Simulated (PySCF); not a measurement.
Gas-phase reaction: GeH₄ + 2 GeH₂ ⇌ Ge₃H₈

Computed with PySCF and rigid-rotor harmonic-oscillator thermochemistry at 1 bar. † marks an energy on the PBE0/def2-TZVP geometry and frequencies; other levels use their own. MP2 freezes the core. 6-31G* has spherical d functions here. All species are closed-shell singlets. Ge: all electrons, no relativistic terms. GeH₂: computed as isolated molecules; such fragments, hydroxides, amides, oligomers or adducts are transient or little studied in the gas. MP2 isn't extrapolated to the basis-set limit.

```json
[
 {"level": "HF/6-31G*", "ΔH°(298 K), kJ": "-322"},
 {"level": "HF/def2-TZVP†", "ΔH°(298 K), kJ": "-318"},
 {"level": "MP2/def2-TZVPP†", "ΔH°(298 K), kJ": "___"},
 {"level": "PBE/def2-SVP", "ΔH°(298 K), kJ": "___"},
 {"level": "PBE/def2-TZVP†", "ΔH°(298 K), kJ": "-376"},
 {"level": "PBE0/def2-SVP†", "ΔH°(298 K), kJ": "___"},
 {"level": "PBE0/def2-TZVP", "ΔH°(298 K), kJ": "-394"},
 {"level": "r2SCAN/def2-TZVP†", "ΔH°(298 K), kJ": "___"},
 {"level": "ωB97M-V/def2-TZVP†", "ΔH°(298 K), kJ": "-366"},
 {"level": "ωB97X-V/def2-TZVP†", "ΔH°(298 K), kJ": "-391"}
]
```

Complete the blanks.


- MP2/def2-TZVPP†, ΔH°(298 K), kJ: -425
- PBE/def2-SVP, ΔH°(298 K), kJ: -379
- PBE0/def2-SVP†, ΔH°(298 K), kJ: -397
- r2SCAN/def2-TZVP†, ΔH°(298 K), kJ: -411
